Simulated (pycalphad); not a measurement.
Phase fractions of Ta-9.6Al (at.%)

All values are pycalphad results on the COST 507 light-alloy database (1999) (1 atm), not direct measurements. No gas phase is included, though pure Al would boil below 2777 °C. The database dates from 1999; later assessments differ in places, in temperatures and in the compounds included. Phase fractions are per mole of atoms. Diffusion is slow at the low end, where real alloys seldom reach equilibrium.

```
T (°C)  LIQUID  BCC_A2  SIGMA
------  ------  ------  -----
2777     0.719   0.281      -
2677     0.487   0.513      -
2577     0.363   0.637      -
2477     0.279   0.721      -
2377     0.211   0.789      -
2277     0.146   0.854      -
2177     0.074   0.926      -
2077         -   1.000      -
1877         -   1.000      -
1777         -   0.979  0.021
1677         -   0.920  0.080
1577         -   0.872  0.128
1477         -   0.833  0.167
1377         -   0.799  0.201
1277         -   0.771  0.229
1177         -   0.746  0.254
1077         -   0.725  0.275
977          -   0.707  0.293
877          -   0.692  0.308
777          -   0.679  0.321
677          -   0.668  0.332
577          -   0.659  0.341
477          -   0.652  0.348
377          -   0.646  0.354
277          -   0.643  0.357
```

Database names, with the compositions (at.%) that they take in these runs: SIGMA: Ta 72 Al 27. BCC_A2 is bcc.
